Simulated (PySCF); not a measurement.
Gas-phase reaction: H₃SiOH + O + Si = 2 H₂SiO

Computed with PySCF (xtb for GFN2) and rigid-rotor harmonic-oscillator thermochemistry at 1 bar. † marks an energy on the PBE0/def2-TZVP geometry and frequencies; other levels use their own. CCSD(T) freezes the core. Open shells (unrestricted): O (multiplicity 3), Si (multiplicity 3); the rest are closed-shell singlets. GFN2 has no spin-polarisation term. Spin-orbit splitting is ignored; it lowers the true energy and changes the entropy of O, Si. H₃SiOH, H₂SiO: computed as isolated molecules; such fragments, hydroxides, amides, oligomers or adducts are transient or little studied in the gas. CCSD(T) isn't extrapolated to the basis-set limit. Warning, large T1 diagnostic: H₂SiO (CCSD(T)/def2-TZVPP†).

CCSD(T)/def2-TZVPP† gives ΔH°(298 K) = -580 kJ.

Problem. What do GFN2-xTB, HF/def2-TZVP†, PBE/def2-SVP give?

Solution. GFN2-xTB: -1365 kJ; HF/def2-TZVP†: -259 kJ; PBE/def2-SVP: -630 kJ. For scale, ΔH°(298 K) is -580 kJ at this level, -615 kJ at ωB97M-V/def2-TZVP†, and runs from -1365 to -221 kJ over the 20 levels computed.
